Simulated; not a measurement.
## Random rock-salt alloy of TiN and TiO: a scan of a strain by script

How does the cell respond to a strain?

Method: Kohn-Sham DFT, revPBE, PAW set soft_1, plane waves.

### 1. The starting structure

The cell holds 64 atoms: 32 Ti, 16 O and 16 N. Cell: a = 8.419 Å, b = 8.419 Å, c = 8.419 Å, α = 90.0°, β = 90.0°, γ = 90.0°. Rock-salt TiN, 2 x 2 x 2 conventional cells, 16 of 32 N sites given to O at random (x = 0.500), lattice by Vegard's rule (a = 4.209 A); displaced by a Gaussian of 0.02 A.

### 2. Running it

The script builds the cell with ASE, from fixed seeds where it draws at random, so the run can be repeated from this text alone. The 2×2×2 mesh is chosen so that along the periodic directions points times cell width come to 16.8 Å or more. A smearing of 0.05 eV is typed, narrow for a metal. The PAW files are read from a folder beside the script (unnamed code's set soft_1), and the density starts from superposed atoms. These files were made with PBE and serve the other functionals as an approximation. The atoms are relaxed first, so that the scan starts at or near a minimum at this cell. Small strains of both signs give the curvature.

File sweep.py:

```python
import time
import warnings
import numpy as np
from ase.build import bulk
import dft as az

warnings.simplefilter("ignore", az.DeckWarning)
u = bulk('TiN', 'rocksalt', a=4.2093, cubic=True)
atoms = u.repeat([2, 2, 2])
rng = np.random.default_rng(133)
sites = rng.permutation([a.index for a in atoms if a.symbol == 'N'])
new = ['O'] * 16
for k, e in zip(sites, new): atoms[k].symbol = e
atoms.rattle(0.02, seed=133)
atoms.wrap()
print(atoms.get_chemical_formula(), "-", len(atoms), "atoms; cell", atoms.cell.cellpar().round(3))

def setup(atoms):
    return (
        az.Crystal.from_ase(atoms)
        .calculation()
        .functional("revpbe")
        .pseudopotentials("paw", paw={"folder": "./paw"}, xc_functional="pbe")
        .basis(450)
        .kpoints(2, 2, 2)
        .occupations("gaussian", width=0.05)
    )

def gap_of(report):
    e = np.concatenate(report["eigenvalues_ev"]); f = np.concatenate(report["occupations"])
    f = f / f.max()  # a half-filled level counts on both sides, so the gap is then zero
    return e[f > 0.3].max(), e[f < 0.7].min()

def relaxed(atoms):
    steps = []
    calc = setup(atoms).relax(force_tolerance=0.03, max_steps=59).forces()
    keep = lambda event: steps.append(event["data"]) if event["event"] == "relax_step" and event["data"].get("accepted", True) else None
    try:
        az.Session.from_yaml(calc.to_yaml()).plan(threads=4).execute(on_event=keep)
    except az.NonConvergedError as error:
        print("relaxation stopped at the step limit:", str(error).split(". ")[0])
    final = atoms.copy()
    final.set_cell(steps[-1].get("cell_ang", atoms.cell))
    final.positions = steps[-1]["positions_ang"]
    print(f"{len(steps)} steps, energy change {steps[-1]['lagrangian_ev'] - steps[0]['lagrangian_ev']:+.3f} eV, largest force component {steps[-1]['allowed_force_max_ev_ang']:.3f} eV/A", flush=True)
    return final

start = time.time()
start_cell = relaxed(atoms)
start_cell.set_constraint()
print(f"relaxed first, in {time.time() - start:.0f} s")

rows = []
for x in [-0.03, -0.02, -0.01, 0, 0.01, 0.02, 0.03]:
    a = start_cell.copy()
    a.set_cell(a.cell[:] @ (np.eye(3) + x * np.array([[0, 0.5, 0], [0.5, 0, 0], [0, 0, 0]])), scale_atoms=True)
    try:
        r = setup(a).forces().stress().band_table().run(threads=4).report
    except az.DftError as error:
        print(x, 'failed:', str(error)[:110])
        continue
    print(x, f"F = {r['free_energy_ev']:.4f} eV after {r['n_iterations']} iterations", flush=True)
    homo, lumo = gap_of(r)
    rows.append((x, r['free_energy_ev'], np.sqrt(np.mean(np.square(r['forces_ev_ang']))), max(lumo - homo, 0), np.trace(r['stress_gpa']) / 3))
low = min(e for _, e, *_ in rows)
print("    strain  E - Emin (meV/atom)  rms force (eV/A)  gap (eV)  P (GPa)")
for x, e, f, gap, p in rows:
    print(f"{x:10.3f} {1000 * (e - low) / len(atoms):20.2f} {f:17.3f} {gap:9.3f} {p:8.2f}")
```

Command:

```bash
$ python sweep.py
```

What it wrote:

```text
N16O16Ti32 - 64 atoms; cell [ 8.419  8.419  8.419 90.    90.    90.   ]
9 steps, energy change -2.589 eV, largest force component 0.024 eV/A
relaxed first, in 357 s
-0.03 F = -95436.4571 eV after 13 iterations
-0.02 F = -95436.5701 eV after 13 iterations
-0.01 F = -95436.6392 eV after 13 iterations
0 F = -95436.6600 eV after 13 iterations
0.01 F = -95436.6336 eV after 13 iterations
0.02 F = -95436.5588 eV after 13 iterations
0.03 F = -95436.4388 eV after 13 iterations
    strain  E - Emin (meV/atom)  rms force (eV/A)  gap (eV)  P (GPa)
    -0.030                 3.17             0.027     0.000    14.96
    -0.020                 1.41             0.017     0.000    14.92
    -0.010                 0.32             0.010     0.000    14.89
     0.000                 0.00             0.007     0.000    14.88
     0.010                 0.41             0.011     0.000    14.89
     0.020                 1.58             0.019     0.000    14.92
     0.030                 3.46             0.027     0.000    14.96
```

Elapsed: 13 min, on 4 threads of Arm Neoverse V2, shared host; peak memory 5.3 GiB; 50 min of CPU time.

### 3. Summary of results

- lowest point of the scan: a strain of +0
- energy range: 3.46 meV/atom
- curvature of the energy density for a shear in the xy plane: 127 GPa

The lowest of the points computed is at a strain of +0; the scan spans 3.46 meV/atom. The curvature for a shear in the xy plane is 127 GPa; the ions are clamped to the strained cell, which stiffens it against the relaxed value when the start is relaxed, and any stress left in the start enters it too (here 14.9 GPa). Bands overlap or touch in every run, so the cell is a metal at this level and any non-zero gap printed is a spacing between sampled levels. A metal needs a dense mesh, and this one wasn't tested.

[Logs are printed without paths, hosts, clocks, repeated set-up lines and the standing remarks that a program may print on its own settings, such as how far it seeks lower states.]

[Hosts, paths, dates, database ids (printed as entryN), source tags and the programs' standing remarks are cut or masked in the printed files.]

[Scripts of this kind were picked in part by their result: those with far moves, changed bonds, near-zero gaps or large misses at database cells are mostly left out.]
